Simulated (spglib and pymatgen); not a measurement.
**YbIr2: one structure**

```
YbIr2
1.0
    0.00000     3.76838     3.76838
    3.76838     0.00000     3.76838
    3.76838     3.76838     0.00000
Yb Ir
2 4
Direct
  0.50000   0.50000   0.50000
  0.75000   0.75000   0.75000
  0.62500   0.12500   0.12500
  0.12500   0.12500   0.62500
  0.12500   0.62500   0.12500
  0.12500   0.12500   0.12500
```

### Question
Give the reciprocal lattice vectors (with 2π) and the volume of the Brillouin zone.

### Answer
rows in 1/Å:
```
-0.8337   0.8337   0.8337
 0.8337  -0.8337   0.8337
 0.8337   0.8337  -0.8337
```

Zone volume 2.318 Å⁻³.

### Question
How many irreducible k-points remain of a Γ-centred 8×8×8 mesh, with time reversal?

### Answer
29 of 512.

### Question
Which high-symmetry points and path would a band plot use?

### Answer
Several could match; the one computed here: the path of Hinuma et al. (seekpath, lattice type cF2): Γ–X, X–U, K–Γ, Γ–L, L–W, W–X.

| point | k1 | k2 | k3 |
|---|---|---|---|
| Γ | 0.0000 | 0.0000 | 0.0000 |
| X | 0.5000 | 0.0000 | 0.5000 |
| U | 0.6250 | 0.2500 | 0.6250 |
| K | 0.3750 | 0.3750 | 0.7500 |
| L | 0.5000 | 0.5000 | 0.5000 |
| W | 0.5000 | 0.2500 | 0.7500 |

Coordinates from mp-1584 of the Materials Project (computed, not measured). (spglib and pymatgen; tolerance 0.01 Å.)
